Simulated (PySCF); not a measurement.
Gas-phase reaction: 2 AlCl3 + 3 H2 = 2 AlH3 + 3 Cl2

Computed with PySCF (xtb for GFN2) and rigid-rotor harmonic-oscillator thermochemistry at 1 bar. † marks an energy on the PBE0/def2-TZVP geometry and frequencies; other levels use their own. MP2 and CCSD(T) freeze the core. 6-31G* has spherical d functions here. All species are closed-shell singlets. B3LYP is the form with VWN-RPA correlation. AlH3: computed as isolated molecules; such fragments, hydroxides, amides, oligomers or adducts are transient or little studied in the gas. MP2 isn't extrapolated to the basis-set limit; its ΔH°(298 K) is 1537.7 kJ in def2-SVP and 1506.1 kJ in def2-TZVPP. CCSD(T) isn't extrapolated to the basis-set limit; its ΔH°(298 K) is 1464.1 kJ in def2-SVP and 1435.6 kJ in def2-TZVPP. The harmonic model lacks anharmonicity and excited electronic states, which grow with temperature; levels with a mode under 35 cm⁻¹ are left out.

| level | ΔE electronic, kJ | ΔH°(298 K), kJ | ΔS°(298 K), J/K | ΔG°(1000 K), kJ |
|---|---|---|---|---|
| B3LYP/6-31G* | 1405 | 1397 | 67 | 1345 |
| B3LYP/def2-TZVP† | 1380 | 1372 | 65 | 1323 |
| CCSD(T)/def2-SVP† | 1472 | 1464 | 65 | 1415 |
| GFN2-xTB | 1015 | 1012 | 59 | 968 |
| HF/6-31G* | 1480 | 1473 | 68 | 1422 |
| MP2/def2-TZVPP† | 1514 | 1506 | 65 | 1457 |
| PBE0/def2-QZVP† | 1399 | 1391 | 65 | 1342 |
| PBE0/def2-SVP† | 1457 | 1449 | 65 | 1400 |
| r2SCAN/def2-TZVP† | 1468 | 1460 | 65 | 1411 |
| LDA/def2-TZVP† | 1376 | 1368 | 65 | 1319 |
ΔH° is lowest at GFN2-xTB and highest at MP2/def2-TZVPP†. No reference value is set beside these.
